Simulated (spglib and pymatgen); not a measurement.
AlH3: orthorhombic, a = 6.4679 Å, b = 11.0329 Å, c = 6.5396 Å, α = 90.00°, β = 90.00°, γ = 90.00°.

Q: Give the spacings of the planes (121) and (113) and the angle between them.

A: d(121) = 3.532 Å, d(113) = 2.030 Å, angle between normals 37.6°; both lie in the zone [5 -2 -1].

Q: Compute d for (323) and (3 1 -1) and their interplanar angle.

A: d(323) = 1.477 Å, d(3 1 -1) = 2.013 Å, angle between normals 61.3°; both lie in the zone [-5 12 -3].

Q: Compute d for (232) and (3 -2 3) and their interplanar angle.

A: d(232) = 1.950 Å, d(3 -2 3) = 1.477 Å, angle between normals 47.5°; both lie in the zone [1 0 -1].

The structure is the DFT-relaxed one (GGA, GGA+U or r2SCAN) of Materials Project entry mp-1183246. Analysis: spglib and pymatgen, 0.01 Å.
